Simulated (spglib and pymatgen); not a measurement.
# Hf2(Ni7B2)3 in Fm-3m

```cif
data_B24Hf8Ni84
_chemical_formula_sum 'Hf8 Ni84 B24'
_space_group_name_H-M_alt 'Fm-3m'
_space_group_IT_number 225
_space_group_name_Hall '-F 4 2 3'
_cell_length_a 10.58006
_cell_length_b 10.58006
_cell_length_c 10.58006
_cell_angle_alpha 90.000
_cell_angle_beta 90.000
_cell_angle_gamma 90.000
loop_
_atom_site_label
_atom_site_type_symbol
_atom_site_symmetry_multiplicity
_atom_site_Wyckoff_symbol
_atom_site_fract_x
_atom_site_fract_y
_atom_site_fract_z
_atom_site_occupancy
Hf1 Hf 8 c 0.25000 0.25000 0.25000 1
Ni1 Ni 4 a 0.00000 0.00000 0.00000 1
Ni2 Ni 32 f 0.38604 0.38604 0.38604 1
Ni3 Ni 48 h 0.00000 0.16973 0.16973 1
B1 B 24 e 0.00000 0.00000 0.26748 1
```

### Question
Decompose the zone-centre vibrations into irreducible representations and say which are IR or Raman active.

### Answer
Point group m-3m, 29 atoms in the primitive cell, 87 modes. Γ = 3A1g + A2g + 4Eg + 4T1g + 6T2g + 2A2u + 2Eu + 9T1u + 4T2u. Acoustic: T1u. IR active: 8T1u. Raman active: 3A1g + 4Eg + 6T2g. Silent: A2g + 4T1g + 2A2u + 2Eu + 4T2u. (Labels as in phonopy's character tables, standard setting.)

The structure is the DFT-relaxed one (GGA, GGA+U or r2SCAN) of Materials Project entry mp-1194313. Analysis: spglib and pymatgen, 0.01 Å.
